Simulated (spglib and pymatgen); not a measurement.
# KNaSiF6: a form to analyse

Here is the system:

```yaml
crystal:
  lattice:
    - [9.52080, 0.00000, 0.00000]
    - [0.00000, 5.54640, 0.00000]
    - [0.00000, 0.00000, 9.89918]
  atoms:
    - { symbol: K, position: [0.98597, 0.75000, 0.67605] }
    - { symbol: K, position: [0.01403, 0.25000, 0.32395] }
    - { symbol: K, position: [0.51403, 0.25000, 0.17605] }
    - { symbol: K, position: [0.48597, 0.75000, 0.82395] }
    - { symbol: Na, position: [0.12682, 0.75000, 0.05303] }
    - { symbol: Na, position: [0.87318, 0.25000, 0.94697] }
    - { symbol: Na, position: [0.37318, 0.25000, 0.55303] }
    - { symbol: Na, position: [0.62682, 0.75000, 0.44697] }
    - { symbol: Si, position: [0.27183, 0.75000, 0.42200] }
    - { symbol: Si, position: [0.72817, 0.25000, 0.57800] }
    - { symbol: Si, position: [0.22817, 0.25000, 0.92200] }
    - { symbol: Si, position: [0.77183, 0.75000, 0.07800] }
    - { symbol: F, position: [0.17116, 0.52941, 0.49612] }
    - { symbol: F, position: [0.82884, 0.47059, 0.50388] }
    - { symbol: F, position: [0.32884, 0.47059, 0.99612] }
    - { symbol: F, position: [0.67116, 0.52941, 0.00388] }
    - { symbol: F, position: [0.67116, 0.97059, 0.00388] }
    - { symbol: F, position: [0.32884, 0.02941, 0.99612] }
    - { symbol: F, position: [0.82884, 0.02941, 0.50388] }
    - { symbol: F, position: [0.17116, 0.97059, 0.49612] }
    - { symbol: F, position: [0.37726, 0.96940, 0.35460] }
    - { symbol: F, position: [0.62274, 0.03060, 0.64540] }
    - { symbol: F, position: [0.12274, 0.03060, 0.85460] }
    - { symbol: F, position: [0.87726, 0.96940, 0.14540] }
    - { symbol: F, position: [0.87726, 0.53060, 0.14540] }
    - { symbol: F, position: [0.12274, 0.46940, 0.85460] }
    - { symbol: F, position: [0.62274, 0.46940, 0.64540] }
    - { symbol: F, position: [0.37726, 0.53060, 0.35460] }
    - { symbol: F, position: [0.16573, 0.75000, 0.28291] }
    - { symbol: F, position: [0.83427, 0.25000, 0.71709] }
    - { symbol: F, position: [0.33427, 0.25000, 0.78291] }
    - { symbol: F, position: [0.66573, 0.75000, 0.21709] }
    - { symbol: F, position: [0.62083, 0.25000, 0.43629] }
    - { symbol: F, position: [0.37917, 0.75000, 0.56371] }
    - { symbol: F, position: [0.87917, 0.75000, 0.93629] }
    - { symbol: F, position: [0.12083, 0.25000, 0.06371] }
```

Problem. Determine the space group and list the independent atoms.

Solution. Orthorhombic, point group mmm, Pearson symbol oP36; the primitive cell holds 36 atoms. Sites, in one of the equivalent choices of origin:

Space group Pnma (No. 62); a = 9.521 Å, b = 5.546 Å, c = 9.899 Å, α = 90.00°, β = 90.00°, γ = 90.00°

```tsv
atom	site	symmetry	x	y	z
K	4c	.m.	0.0140	0.2500	0.3239
Na	4c	.m.	0.1268	0.7500	0.0530
Si	4c	.m.	0.2282	0.2500	0.9220
F	8d	1	0.1712	0.5294	0.4961
F	8d	1	0.1227	0.0306	0.8546
F	4c	.m.	0.1657	0.7500	0.2829
F	4c	.m.	0.1208	0.2500	0.0637
```

Coordinates from mp-556934 of the Materials Project (computed, not measured). By spglib and pymatgen, symprec 0.01 Å.
